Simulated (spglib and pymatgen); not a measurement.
## Yb3O4 structure problem

```yaml
crystal:
  lattice:
    - [8.99615, 0.00000, 0.00000]
    - [0.00000, 3.40786, 0.00000]
    - [0.00000, 0.00000, 11.82841]
  atoms:
    - { symbol: Yb, position: [0.24459, 0.25000, 0.83960] }
    - { symbol: Yb, position: [0.75541, 0.75000, 0.16040] }
    - { symbol: Yb, position: [0.25541, 0.75000, 0.33960] }
    - { symbol: Yb, position: [0.74459, 0.25000, 0.66040] }
    - { symbol: Yb, position: [0.90354, 0.25000, 0.89549] }
    - { symbol: Yb, position: [0.09646, 0.75000, 0.10451] }
    - { symbol: Yb, position: [0.59646, 0.75000, 0.39549] }
    - { symbol: Yb, position: [0.40354, 0.25000, 0.60451] }
    - { symbol: Yb, position: [0.92893, 0.25000, 0.38876] }
    - { symbol: Yb, position: [0.07107, 0.75000, 0.61124] }
    - { symbol: Yb, position: [0.57107, 0.75000, 0.88876] }
    - { symbol: Yb, position: [0.42893, 0.25000, 0.11124] }
    - { symbol: O, position: [0.71152, 0.25000, 0.29801] }
    - { symbol: O, position: [0.28848, 0.75000, 0.70199] }
    - { symbol: O, position: [0.78848, 0.75000, 0.79801] }
    - { symbol: O, position: [0.21152, 0.25000, 0.20199] }
    - { symbol: O, position: [0.66071, 0.25000, 0.01458] }
    - { symbol: O, position: [0.33929, 0.75000, 0.98542] }
    - { symbol: O, position: [0.83929, 0.75000, 0.51458] }
    - { symbol: O, position: [0.16071, 0.25000, 0.48542] }
    - { symbol: O, position: [0.50531, 0.25000, 0.78028] }
    - { symbol: O, position: [0.49469, 0.75000, 0.21972] }
    - { symbol: O, position: [0.99469, 0.75000, 0.28028] }
    - { symbol: O, position: [0.00531, 0.25000, 0.71972] }
    - { symbol: O, position: [0.91218, 0.25000, 0.08894] }
    - { symbol: O, position: [0.08782, 0.75000, 0.91106] }
    - { symbol: O, position: [0.58782, 0.75000, 0.58894] }
    - { symbol: O, position: [0.41218, 0.25000, 0.41106] }
```

What is the symmetry of this crystal? Give space group, standard cell and sites.

Orthorhombic, point group mmm, Pearson symbol oP28; the primitive cell holds 28 atoms. Sites, in one of the equivalent choices of origin:

Space group Pnma (No. 62); a = 8.9962 Å, b = 3.4079 Å, c = 11.8284 Å, α = 90.00°, β = 90.00°, γ = 90.00°

```
atom  site  symmetry       x       y       z
----  ----  --------  ------  ------  ------
Yb      4c       .m.  0.2446  0.2500  0.8396
Yb      4c       .m.  0.0965  0.7500  0.1045
Yb      4c       .m.  0.4289  0.2500  0.1112
O       4c       .m.  0.2115  0.2500  0.2020
O       4c       .m.  0.1607  0.2500  0.4854
O       4c       .m.  0.0053  0.2500  0.7197
O       4c       .m.  0.4122  0.2500  0.4111
```

Structure: Materials Project mp-1194318, relaxed with DFT. By spglib and pymatgen, symprec 0.01 Å.
